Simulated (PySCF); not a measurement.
Gas-phase reaction: BH2F + BF + F2 → 2 BHF2

Computed with PySCF (xtb for GFN2) and rigid-rotor harmonic-oscillator thermochemistry at 1 bar. † marks an energy on the PBE0/def2-TZVP geometry and frequencies; other levels use their own. 6-31G* has spherical d functions here. All species are closed-shell singlets. B3LYP is the form with VWN-RPA correlation. BH2F: computed as isolated molecules; such fragments, hydroxides, amides, oligomers or adducts are transient or little studied in the gas. The harmonic model lacks anharmonicity and excited electronic states, which grow with temperature; levels with a mode under 35 cm⁻¹ are left out.

ΔH° and ΔS° at 298 K: B3LYP/6-31G* -1056 kJ, -136 J/K; GFN2-xTB -954 kJ, -135 J/K; HF/6-31G* -1095 kJ, -136 J/K; HF/def2-TZVP† -1093 kJ, -136 J/K; PBE/def2-TZVP† -1032 kJ, -136 J/K.

With the heat capacities included, give log10 K (1 bar) at 800, 1200, 1400, 1800, 2000 K from B3LYP/6-31G*, GFN2-xTB, HF/6-31G*, HF/def2-TZVP†, PBE/def2-TZVP†.


```json
[
 {"T (K)": "800", "B3LYP/6-31G*": "61.7", "GFN2-xTB": "55.1", "HF/6-31G*": "64.3", "HF/def2-TZVP†": "64.2", "PBE/def2-TZVP†": "60.2"},
 {"T (K)": "1200", "B3LYP/6-31G*": "38.7", "GFN2-xTB": "34.4", "HF/6-31G*": "40.4", "HF/def2-TZVP†": "40.4", "PBE/def2-TZVP†": "37.7"},
 {"T (K)": "1400", "B3LYP/6-31G*": "32.1", "GFN2-xTB": "28.5", "HF/6-31G*": "33.6", "HF/def2-TZVP†": "33.6", "PBE/def2-TZVP†": "31.3"},
 {"T (K)": "1800", "B3LYP/6-31G*": "23.4", "GFN2-xTB": "20.6", "HF/6-31G*": "24.5", "HF/def2-TZVP†": "24.5", "PBE/def2-TZVP†": "22.7"},
 {"T (K)": "2000", "B3LYP/6-31G*": "20.3", "GFN2-xTB": "17.8", "HF/6-31G*": "21.3", "HF/def2-TZVP†": "21.4", "PBE/def2-TZVP†": "19.8"}
]
```
